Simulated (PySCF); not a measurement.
Gas-phase reaction: InH₂Cl + 2 Cl = InHCl₂ + HCl

Energies from PySCF, thermal terms from the rigid-rotor harmonic-oscillator model, ideal gas at 1 bar. † marks an energy on the PBE0/def2-TZVP geometry and frequencies; other levels use their own. MP2 and CCSD(T) freeze the core. Open shells (unrestricted): Cl (multiplicity 2, electronic degeneracy 6); the rest are closed-shell singlets. Spin-orbit splitting is ignored; it lowers the true energy and changes the entropy of Cl. B3LYP is the form with VWN-RPA correlation. In: scalar-relativistic def2 core potential, no spin-orbit coupling. InH₂Cl, InHCl₂: computed as isolated molecules; such fragments, hydroxides, amides, oligomers or adducts are transient or little studied in the gas. MP2 isn't extrapolated to the basis-set limit; its ΔH°(298 K) is -502.5 kJ in def2-SVP and -543.5 kJ in def2-TZVPP. CCSD(T) isn't extrapolated to the basis-set limit; its ΔH°(298 K) is -478.9 kJ in def2-SVP and -510.2 kJ in def2-TZVPP. The harmonic model lacks anharmonicity and excited electronic states, which grow with temperature; levels with a mode under 35 cm⁻¹ are left out. Soft modes under 120 cm⁻¹ make the harmonic entropy rough for InHCl₂.

```json
[
 {"level": "B3LYP/def2-TZVP†", "ΔE electronic, kJ": "-505", "ΔH°(298 K), kJ": "-500", "ΔS°(298 K), J/K": "-112", "ΔG°(1000 K), kJ": "-386"},
 {"level": "BLYP/def2-TZVP†", "ΔE electronic, kJ": "-504", "ΔH°(298 K), kJ": "-499", "ΔS°(298 K), J/K": "-112", "ΔG°(1000 K), kJ": "-385"},
 {"level": "CCSD(T)/def2-SVP†", "ΔE electronic, kJ": "-483", "ΔH°(298 K), kJ": "-479", "ΔS°(298 K), J/K": "-112", "ΔG°(1000 K), kJ": "-365"},
 {"level": "MP2/def2-TZVPP†", "ΔE electronic, kJ": "-548", "ΔH°(298 K), kJ": "-543", "ΔS°(298 K), J/K": "-112", "ΔG°(1000 K), kJ": "-429"},
 {"level": "PBE/def2-SVP", "ΔE electronic, kJ": "-535", "ΔH°(298 K), kJ": "-530", "ΔS°(298 K), J/K": "-112", "ΔG°(1000 K), kJ": "-417"},
 {"level": "PBE/def2-TZVP†", "ΔE electronic, kJ": "-540", "ΔH°(298 K), kJ": "-535", "ΔS°(298 K), J/K": "-112", "ΔG°(1000 K), kJ": "-421"},
 {"level": "PBE0/def2-SVP†", "ΔE electronic, kJ": "-520", "ΔH°(298 K), kJ": "-515", "ΔS°(298 K), J/K": "-112", "ΔG°(1000 K), kJ": "-401"},
 {"level": "PBE0/def2-TZVP", "ΔE electronic, kJ": "-529", "ΔH°(298 K), kJ": "-524", "ΔS°(298 K), J/K": "-112", "ΔG°(1000 K), kJ": "-410"},
 {"level": "r2SCAN/def2-TZVP†", "ΔE electronic, kJ": "-535", "ΔH°(298 K), kJ": "-530", "ΔS°(298 K), J/K": "-112", "ΔG°(1000 K), kJ": "-416"},
 {"level": "LDA/def2-TZVP†", "ΔE electronic, kJ": "-613", "ΔH°(298 K), kJ": "-608", "ΔS°(298 K), J/K": "-112", "ΔG°(1000 K), kJ": "-494"}
]
```
ΔH° is lowest at LDA/def2-TZVP† and highest at CCSD(T)/def2-SVP†. No reference value is set beside these.
